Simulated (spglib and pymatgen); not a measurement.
PrHSO₅: one structure

Space group P2₁/c (No. 14); a = 4.5582 Å, b = 12.6320 Å, c = 7.1702 Å, α = γ = 90.00°, β = 111.43°

```json
[
 {"atom": "Pr", "site": "4e", "symmetry": "1", "x": "0.6611", "y": "0.0655", "z": "0.3017"},
 {"atom": "H", "site": "4e", "symmetry": "1", "x": "0.3063", "y": "0.3478", "z": "0.0372"},
 {"atom": "S", "site": "4e", "symmetry": "1", "x": "0.0951", "y": "0.8549", "z": "0.1122"},
 {"atom": "O", "site": "4e", "symmetry": "1", "x": "0.1952", "y": "0.1652", "z": "0.0604"},
 {"atom": "O", "site": "4e", "symmetry": "1", "x": "0.3025", "y": "0.9305", "z": "0.0504"},
 {"atom": "O", "site": "4e", "symmetry": "1", "x": "0.2709", "y": "0.7555", "z": "0.1825"},
 {"atom": "O", "site": "4e", "symmetry": "1", "x": "0.0294", "y": "0.9053", "z": "0.2808"},
 {"atom": "O", "site": "4e", "symmetry": "1", "x": "0.2663", "y": "0.0850", "z": "0.4627"}
]
```

**Question.** Which reflections appear in the electron diffraction pattern down [001]?

**Answer.** one of each Friedel pair, out to 0.47 1/Å (kinematic intensities, thin crystal, no double diffraction; above 0.5 % of the strongest):

```json
[
 {"hkl": "020", "g (1/Å)": "0.158", "d (Å)": "6.316", "I (%)": "100"},
 {"hkl": "100", "g (1/Å)": "0.236", "d (Å)": "4.243", "I (%)": "1.2"},
 {"hkl": "110", "g (1/Å)": "0.249", "d (Å)": "4.022", "I (%)": "47"},
 {"hkl": "1 -1 0", "g (1/Å)": "0.249", "d (Å)": "4.022", "I (%)": "47"},
 {"hkl": "120", "g (1/Å)": "0.284", "d (Å)": "3.522", "I (%)": "27"},
 {"hkl": "1 -2 0", "g (1/Å)": "0.284", "d (Å)": "3.522", "I (%)": "27"},
 {"hkl": "040", "g (1/Å)": "0.317", "d (Å)": "3.158", "I (%)": "56"},
 {"hkl": "130", "g (1/Å)": "0.335", "d (Å)": "2.989", "I (%)": "56"},
 {"hkl": "1 -3 0", "g (1/Å)": "0.335", "d (Å)": "2.989", "I (%)": "56"},
 {"hkl": "140", "g (1/Å)": "0.395", "d (Å)": "2.533", "I (%)": "17"},
 {"hkl": "1 -4 0", "g (1/Å)": "0.395", "d (Å)": "2.533", "I (%)": "17"},
 {"hkl": "150", "g (1/Å)": "0.461", "d (Å)": "2.171", "I (%)": "70"},
 {"hkl": "1 -5 0", "g (1/Å)": "0.461", "d (Å)": "2.171", "I (%)": "70"},
 {"hkl": "200", "g (1/Å)": "0.471", "d (Å)": "2.122", "I (%)": "49"},
 {"hkl": "060", "g (1/Å)": "0.475", "d (Å)": "2.105", "I (%)": "70"}
]
```

Coordinates from mp-1203810 of the Materials Project (computed, not measured). (spglib and pymatgen; tolerance 0.01 Å.)
